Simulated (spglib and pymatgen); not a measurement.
Consider the following.

```cif
data_Cr2Li2O8Sn2
_chemical_formula_sum 'Li2 Cr2 Sn2 O8'
_space_group_name_H-M_alt 'P 1'
_space_group_IT_number 1
_cell_length_a 6.05716
_cell_length_b 6.05716
_cell_length_c 6.05716
_cell_angle_alpha 121.308
_cell_angle_beta 118.200
_cell_angle_gamma 90.447
loop_
_space_group_symop_operation_xyz
  'x, y, z'
loop_
_atom_site_label
_atom_site_type_symbol
_atom_site_fract_x
_atom_site_fract_y
_atom_site_fract_z
_atom_site_occupancy
Li1 Li 0.37660 0.62660 0.75000 1
Li2 Li 0.62340 0.37340 0.25000 1
Cr1 Cr 0.00000 0.00000 0.50000 1
Cr2 Cr 0.00000 0.50000 0.00000 1
Sn1 Sn 0.00000 0.00000 0.00000 1
Sn2 Sn 0.50000 0.00000 0.50000 1
O1 O 0.79174 0.75958 0.03216 1
O2 O 0.20826 0.24042 0.96784 1
O3 O 0.22742 0.75958 0.46784 1
O4 O 0.77258 0.24042 0.53216 1
O5 O 0.23712 0.22104 0.48392 1
O6 O 0.76288 0.77896 0.51608 1
O7 O 0.23712 0.75320 0.01608 1
O8 O 0.76288 0.24680 0.98392 1
```

Q: Reduce this cell to its standard setting and name the space group.

A: Orthorhombic, point group mmm, Pearson symbol oI28; the primitive cell holds 14 atoms. Sites, in one of the equivalent choices of origin:

Space group Imma (No. 74); a = 5.937 Å, b = 6.221 Å, c = 8.533 Å, α = 90.00°, β = 90.00°, γ = 90.00°

| atom | site | symmetry | x | y | z |
|---|---|---|---|---|---|
| Li | 4e | mm2 | 0.0000 | 0.2500 | 0.3734 |
| Cr | 4d | .2/m. | 0.2500 | 0.2500 | 0.7500 |
| Sn | 4a | 2/m.. | 0.0000 | 0.0000 | 0.0000 |
| O | 8h | m.. | 0.0000 | 0.5322 | 0.2404 |
| O | 8i | .m. | 0.2339 | 0.7500 | 0.0129 |

Structure: Materials Project mp-756864, relaxed with DFT. By spglib and pymatgen, symprec 0.01 Å.
